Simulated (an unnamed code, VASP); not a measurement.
# ZrTa2 (ZrTa2 in the C11b ordering) in two plane-wave programs, part 2 of 2

Aim: how closely do two programs agree when they are given the same cell, functional and k mesh? The cell is generated by rule, not measured, and may not be a known phase. The cell is taken from a series of runs on this material, whose earlier steps may have relaxed, scaled, displaced or heated it; both programs get it as it stands.

VASP 6.6.1 and the unnamed code.

So far: Starting point; VASP: relaxation of cell and atoms, PBEsol, pair 1; the unnamed code: relaxation of cell and atoms, PBEsol, pair 1; Differences.

### Step 5. VASP: relaxation of cell and atoms, PBEsol, pair 2

Level of this step: PBEsol; plane waves and PAW (Zr_sv, Ta_pv); invented cell (VASP).

The relaxed volume is the usual yardstick between codes: in a stiff, nearly cubic crystal its relative difference is about their pressure difference at one cell divided by the bulk modulus.

The input, INCAR:

```
SYSTEM = ZrTa2
PREC = Accurate
ENCUT = 500
EDIFF = 1E-07
NELM = 120
ISMEAR = 0
SIGMA = 0.1
LREAL = .FALSE.
ALGO = Normal
GGA = PS
NBANDS = 23
LASPH = .TRUE.
LORBIT = 11
LWAVE = .FALSE.
LCHARG = .FALSE.
ISIF = 3
IBRION = 2
NSW = 80
EDIFFG = -0.005
GGA_COMPAT = .FALSE.
NELMIN = 4
KPAR = 2
```

The input, POSCAR:

```
ZrTa2
1.0
    3.3590790000      0.0000000000      0.0000000000
    0.0000000000      3.3590790000      0.0000000000
    1.6795400000      1.6795400000      5.1020700000
Zr Ta
1 2
Direct
    0.0000000000      0.0000000000      0.0000000000
    0.6812758382      0.6812758382      0.6374481338
    0.3187241618      0.3187241618      0.3625518662
```

The input, KPOINTS:

```
Automatic mesh
0
Gamma
10 10 10
0 0 0
```

Potentials, in the order of the species: Zr_sv and Ta_pv (PBE family, release 64).

The run is started by

```
> mpirun -np 2 vasp_std
```

Numbers of over 12 decimals in the logs are rounded to 6 here.

Output:

```text
[banner, memory and clock lines left out]
running    2 mpi-ranks, on    1 nodes
[...]
[... a notice as in an earlier step ...]

 LDA part: xc-table for (Slater+PW92), standard interpolation
 POSCAR, INCAR and KPOINTS ok, starting setup
[...]
entering main loop
       N       E                     dE             d eps       ncg     rms          rms(c)
DAV:   1     0.314117805527E+03    0.31412E+03   -0.18779E+04  4692   0.149E+03
DAV:   2    -0.222429676574E+02   -0.33636E+03   -0.32804E+03  5385   0.431E+02
DAV:   3    -0.350345776270E+02   -0.12792E+02   -0.12419E+02  7834   0.756E+01
DAV:   4    -0.353745885141E+02   -0.34001E+00   -0.33923E+00  5956   0.953E+00
[...]
DAV:  12    -0.339339846259E+02   -0.20703E-05   -0.11920E-05  6263   0.273E-02    0.758E-03
DAV:  13    -0.339339832512E+02    0.13748E-05   -0.17390E-06  6867   0.897E-03    0.149E-03
DAV:  14    -0.339339831864E+02    0.64720E-07   -0.69416E-08  3845   0.205E-03
   1 F= -.33933983E+02 E0= -.33923975E+02  d E =-.339340E+02
[... from here on, the cycles between the ionic steps are left out ...]
   2 F= -.33935831E+02 E0= -.33925735E+02  d E =-.184781E-02
   3 F= -.33935846E+02 E0= -.33925745E+02  d E =-.186294E-02
   4 F= -.33936807E+02 E0= -.33926661E+02  d E =-.960981E-03
   5 F= -.33936832E+02 E0= -.33926674E+02  d E =-.985965E-03
   6 F= -.33936833E+02 E0= -.33926676E+02  d E =-.986512E-03
   7 F= -.33936832E+02 E0= -.33926677E+02  d E =-.986040E-03
   8 F= -.33936851E+02 E0= -.33926723E+02  d E =-.187967E-04
   9 F= -.33936853E+02 E0= -.33926738E+02  d E =-.209282E-04
  10 F= -.33936860E+02 E0= -.33926759E+02  d E =-.662690E-05
  11 F= -.33936861E+02 E0= -.33926768E+02  d E =-.832995E-05
[...]
reached required accuracy - stopping structural energy minimisation
```

Hardware: 2 MPI ranks of Intel Xeon Platinum 8559C (Emerald Rapids), shared host.

From OUTCAR (step 5):

```text
  Total       -0.0092325     -0.0092325      0.0100782      0.0000000      0.0000000      0.0000000
  in kB       -0.2570656     -0.2570656      0.2806142      0.0000000      0.0000000      0.0000000
  external PRESSURE =      -0.0778390 kB  Pullay stress =       0.0000000 kB

 POSITION                                       TOTAL-FORCE (eV/Angst)
 -----------------------------------------------------------------------------------
      0.00000      0.00000      0.00000        -0.000000     -0.000000     -0.000000
      3.34472      3.34472      3.28802         0.000000      0.000000      0.000172
      1.67236      1.67236      1.85557        -0.000000     -0.000000     -0.000172
 -----------------------------------------------------------------------------------
    total drift:                                0.000000      0.000000      0.000000

  FREE ENERGIE OF THE ION-ELECTRON SYSTEM (eV)
  ---------------------------------------------------
  free  energy   TOTEN  =       -33.9368614274 eV

  energy  without entropy=      -33.9166745418  energy(sigma->0) =      -33.92676798

[... 1 part as in an earlier step ...]

[... 3 further parts left out ...]
[key lines of the parts left out:]
E-fermi :   6.8707
```

### Step 6. The unnamed code: relaxation of cell and atoms, PBEsol, pair 2

The same cell, functional, mesh and smearing now go to the unnamed code, which takes its cutoff from its data sets.

The cell is taken from a series of runs on this material, whose earlier steps may have relaxed, scaled, displaced or heated it; both programs get it as it stands.

The input, input.yaml:

```yaml
crystal:
  lattice:
    - [3.3590791477, 0.0, 0.0]
    - [0.0, 3.3590791477, 0.0]
    - [1.6795395739, 1.6795395739, 5.1020700116]
  atoms:
    - { symbol: Zr, position: [0.0, 0.0, 0.0] }
    - { symbol: Ta, position: [0.6812758904, 0.6812758904, 0.6374482193] }
    - { symbol: Ta, position: [0.3187241096, 0.3187241096, 0.3625517807] }
kpoints:
  mp_grid: { grid: [10, 10, 10] }
hamiltonian:
  xc: pbesol
scf:
  occupations: { method: gaussian, width: 0.1 }
output:
  forces: true
  stress: true
  eigenvalues: true
  write_density: true
  write_potential: true
  elf: true
  volumetric_format: npy
relax:
  adjacent_minimum: "off"
  f_tol: 0.005
  max_steps: 80
  cell: { stress_tol: 0.05 }
```

The run is started by

```
> dft run input.yaml --threads 4 --pin off --max-ram 8192MiB --backend cpu --events-out ev --progress --plain --runs-dir out
```

Output:

```text
[...]
Crystal: 3 atoms, lattice volume = 57.569 Å³
Basis set: ecut = 420 eV, 1141 PW (Γ), exchange–correlation on 48×48×80 points (8 copies of the dense FFT grid, shifted against one another)
Bands: 23, of which v1, the nominal top of the filled ones, is band 19 counted from 1 (18 counted from 0)
Symmetry: 16 space group operations
[...]
k-points: 102 of 1000
[...]
--- Relaxed structure (4 steps of the walk, 4 accepted, 1 SCFs on fresh bases) ---
[...]
cell:  # Å, volume = 57.4977 Å³
    - [3.343156, 1.325861939481135e-18, -1.6381337459613733e-11]
    - [1.3258619394761692e-18, 3.343156, -1.638133847265897e-11]
    - [1.671578, 1.671578, 5.144433]
  atoms:
    - { symbol: Zr, position: [0, 0, 0] }
    - { symbol: Ta, position: [0.680360, 0.680360, 0.639280] }
    - { symbol: Ta, position: [0.319640, 0.319640, 0.360720] }
[key lines of the parts left out:]
SCF converged after 5 iterations
Free energy (F): -23741.382579 eV
Fermi energy:    17.144898 eV
P = ⅓ Tr σ = -0.0279 GPa (-0.279 kbar)
```

Wall time 5.8 s (4 threads of Intel Xeon Platinum 8559C (Emerald Rapids), shared host); peak memory 0.54 GiB.

### Step 7. Comparison

What differs besides the data sets and the points named for the pairs above, as far as they apply: the data sets hold 38 valence electrons in the unnamed code (on its default PAW (the set named soft_2) files) and 34 in VASP. Total energies have different zeros and are not compared.

Both answers:

| quantity | unnamed code | VASP | difference |
| --- | --- | --- | --- |
| volume (Å³) | 57.50 | 57.54 | -0.08 % |
| edge a after relaxation, in the typed setting (Å) | 3.343 | 3.345 | -0.04 % |
| edge c after relaxation, in the typed setting (Å) | 5.662 | 5.661 | +0.01 % |

### Step 8. VASP: zone-centre phonons, PBEsol

Second derivatives magnify differences that forces hide, and they need a tight electronic threshold.

The input, INCAR:

```
SYSTEM = ZrTa2
PREC = Accurate
ENCUT = 500
EDIFF = 1E-08
NELM = 120
ISMEAR = 1
SIGMA = 0.2
LREAL = .FALSE.
ALGO = Normal
GGA = PS
NBANDS = 23
LASPH = .TRUE.
LORBIT = 11
LWAVE = .FALSE.
LCHARG = .FALSE.
ISIF = 2
IBRION = 8
GGA_COMPAT = .FALSE.
KPAR = 2
```

The input, POSCAR:

```
ZrTa2
1.0
    3.3483098018      0.0000000000      0.0000000000
    0.0000000000      3.3483098018      0.0000000000
    1.6741549009      1.6741549009      5.1241882240
Zr Ta
1 2
Direct
    0.0000000000      0.0000000000      0.0000000000
    0.6805744439      0.6805744439      0.6388511123
    0.3194255561      0.3194255561      0.3611488877
```

The input, KPOINTS:

```
Automatic mesh
0
Gamma
6 6 6
0 0 0
```

The run is started by

```
> mpirun -np 2 vasp_std
```

Output:

```text
[... set-up lines as in an earlier step ...]
 entering main loop
       N       E                     dE             d eps       ncg     rms          rms(c)
DAV:   1     0.314472496401E+03    0.31447E+03   -0.18899E+04  1380   0.149E+03
DAV:   2    -0.218617523006E+02   -0.33633E+03   -0.32728E+03  1576   0.433E+02
DAV:   3    -0.349741610250E+02   -0.13112E+02   -0.12738E+02  2274   0.757E+01
DAV:   4    -0.353341066784E+02   -0.35995E+00   -0.35935E+00  1816   0.102E+01
[...]
DAV:  13    -0.339074945519E+02    0.92282E-06   -0.62156E-07  2024   0.628E-03    0.116E-03
DAV:  14    -0.339074945245E+02    0.27452E-07   -0.39286E-08  1723   0.170E-03    0.691E-04
DAV:  15    -0.339074945154E+02    0.90522E-08   -0.36553E-09  1173   0.506E-04
   1 F= -.33907495E+02 E0= -.33908773E+02  d E =0.383691E-02
 Linear response reoptimize wavefunctions to high precision
DAV:   1    -0.339074945154E+02   -0.50022E-11   -0.16755E-09  1159   0.312E-04
DAV:   2    -0.339074945154E+02    0.10914E-10   -0.38056E-10  1082   0.129E-04
 Linear response DOF=           4
 Linear response progress:
[...]
RMM:  25    -0.174193543057E+00   -0.33731E-08   -0.38630E-07  6825   0.798E-05    0.609E-06
RMM:  26    -0.174193544562E+00   -0.15047E-08   -0.32138E-07  6703   0.716E-05    0.509E-06
RMM:  27    -0.174193545047E+00   -0.48511E-09   -0.27331E-07  4879   0.633E-05    0.589E-06
 first order change of Fermi-energy  -0.91118E-04
 force on displaced ion       2 direction 1 :  -8.596  -0.000   0.002
 Linear response progress:
  Degree of freedom:   4/  4
       N       E                     dE             d eps       ncg     rms          rms(c)
RMM:   1    -0.167645768679E+00   -0.16765E+00    0.13031E+01  1573   0.222E+01
RMM:   2    -0.205559334121E+00   -0.37914E-01   -0.40813E-02  2239   0.131E+00    0.271E-01
RMM:   3    -0.204710739976E+00    0.84859E-03   -0.77805E-03  2346   0.403E-01    0.191E-01
RMM:   4    -0.203905730408E+00    0.80501E-03   -0.17345E-03  2515   0.196E-01    0.110E-01
[...]
RMM:  18    -0.203482793075E+00   -0.13525E-06   -0.17253E-07  2981   0.287E-04    0.111E-05
RMM:  19    -0.203482766361E+00    0.26714E-07   -0.15327E-07  3061   0.218E-04    0.397E-06
RMM:  20    -0.203482767024E+00   -0.66312E-09   -0.88655E-08  3439   0.174E-04    0.701E-06
 first order change of Fermi-energy  -0.59709E+00
 force on displaced ion       2 direction 3 :  -0.000  -0.000  -9.206
 Linear response finished
```

OUTCAR, selected parts (step 8):

```text
  Total        0.1258938      0.1258938     -0.0763408      0.0000000      0.0000000     -0.0000000
  in kB        3.5110619      3.5110619     -2.1290759      0.0000000      0.0000000     -0.0000000
  external PRESSURE =       1.6310160 kB  Pullay stress =       0.0000000 kB

 POSITION                                       TOTAL-FORCE (eV/Angst)
 -----------------------------------------------------------------------------------
      0.00000      0.00000      0.00000         0.000000      0.000000      0.000000
      3.34831      3.34831      3.27359        -0.000000     -0.000000     -0.075975
      1.67415      1.67415      1.85059         0.000000      0.000000      0.075975
 -----------------------------------------------------------------------------------
    total drift:                               -0.000000     -0.000000     -0.000000

[... 2 further parts left out ...]
```

The k-mesh is coarse for a metal.

### Step 9. The unnamed code: zone-centre phonons, PBEsol

The same cell, functional, mesh and smearing now go to the unnamed code, which takes its cutoff from its data sets.

The cell is taken from a series of runs on this material, whose earlier steps may have relaxed, scaled, displaced or heated it; both programs get it as it stands.

The input, input.yaml:

```yaml
crystal:
  lattice:
    - [3.3483098018, 0.0, 0.0]
    - [0.0, 3.3483098018, 0.0]
    - [1.6741549009, 1.6741549009, 5.124188224]
  atoms:
    - { symbol: Zr, position: [0.0, 0.0, 0.0] }
    - { symbol: Ta, position: [0.6805744439, 0.6805744439, 0.6388511123] }
    - { symbol: Ta, position: [0.3194255561, 0.3194255561, 0.3611488877] }
kpoints:
  mp_grid: { grid: [6, 6, 6] }
hamiltonian:
  xc: pbesol
scf:
  occupations: { method: methfessel_paxton, width: 0.2 }
output:
  eigenvalues: true
phonons:
  method: dfpt
  qmesh: [2, 2, 2]
  temperatures: { t_max: 1000, t_step: 50 }
  qpath:
    path:
      - [[0.0, 0.0, 0.0], [0.5, 0.5, 0.5], [0.5, 0.5, 0.75], [0.5, 0.0, 0.5], [0.0, 0.0, 0.0], [0.0, 0.0, 0.5], [0.44662829, 0.0, 0.72331414]]
      - [[0.55337171, 0.0, 0.27668586], [0.0, 0.0, 0.0]]
      - [[0.5, 0.5, 0.5], [0.55337171, 0.44662829, 0.5]]
      - [[0.44662829, 0.44662829, 0.94662829], [0.0, 0.0, 0.5]]
    npoints: 10
```

The run is started by

```
> dft run input.yaml --threads 4 --pin off --max-ram 8192MiB --backend cpu --events-out ev --progress --plain --runs-dir out
```

Output:

```text
[...]
largest difference from the sums on the solved wave vectors: F 5.48e-2 eV, S 8.55e-5 and C_V 3.06e-5 eV/K
  zero-point energy: 0.061441 eV/cell   skipped modes (ω ≤ 0): 25, of them read as no rigid motion or as one in doubt: 22 (1.917e-2 modes/cell left out, lowest -22.32 cm⁻¹)   left out of the sums: 2.20e-3 of the cell's modes: C_V's classical limit lies that fraction below 3 k_B per atom; for a crystal, a wire or a layer, F and S can be off by more, and a phonons.interpolated_qmesh denser along its periods is the remedy for the sampling
[key lines of the parts left out:]
SCF converged after 8 iterations
Free energy (F): -23741.353361 eV
Fermi energy:    17.170351 eV
```

Wall time 25 s (4 threads of Intel Xeon Platinum 8559C (Emerald Rapids), shared host); peak memory 0.77 GiB.

### Step 10. Differences

What differs besides the data sets and the points named for the pairs above, as far as they apply: VASP's run holds the zone centre alone; the data sets hold 38 valence electrons in the unnamed code (on its default PAW (the set named soft_2) files) and 34 in VASP. Total energies have different zeros and are not compared.

Both answers:

| quantity | unnamed code | VASP | difference |
| --- | --- | --- | --- |
| optical mode 1 to 2 (cm⁻¹) | 144.4 | 144.7 | -0.22 % |
| optical mode 3 (cm⁻¹) | 145.4 | 146.0 | -0.42 % |
| optical mode 4 to 5 (cm⁻¹) | 146.4 | 147.1 | -0.49 % |
| optical mode 6 (cm⁻¹) | 177.3 | 177.8 | -0.25 % |

Modes are paired by rising frequency, not by their patterns, so a pair may set unlike modes beside each other; they are those without the splitting of longitudinal modes.

### Step 11. Summary of results

```yaml
difference_in_volume_relaxation_of_cell_and_atoms_pbesol_pair_1: -0.094 %
difference_in_volume_relaxation_of_cell_and_atoms_pbesol_pair_2: -0.077 %
r_m_s_difference_of_the_optical_zone_centre_modes_each_program_s_sorted_by_frequency_zone_centre_phonons_pbesol: 0.55 cm⁻¹
```

What this shows: The difference in volume is -0.094 % (relaxation of cell and atoms, PBEsol, pair 1), within the 1.2 % picked in this series as the mark of a large difference, as far as the stopping tolerances let one tell. The data sets hold unlike numbers of valence electrons (38 in the unnamed code and 34 in VASP), so part of the differences may come from the potentials. 1 further pair of this series is not shown here. How closely two codes agree says nothing of how well the functional describes the real material.

[Lines on the potential files, build, host, timing and source positions are cut from VASP's logs without a mark.]

[Logs are printed without paths, hosts, clocks, repeated set-up lines and the standing remarks that a program may print on its own settings, such as how far it seeks lower states.]

[Hosts, paths, dates, database ids (printed as entryN), source tags and the programs' standing remarks are cut or masked in the printed files.]

[VASP runs that did not converge can be left out without a line of their own.]
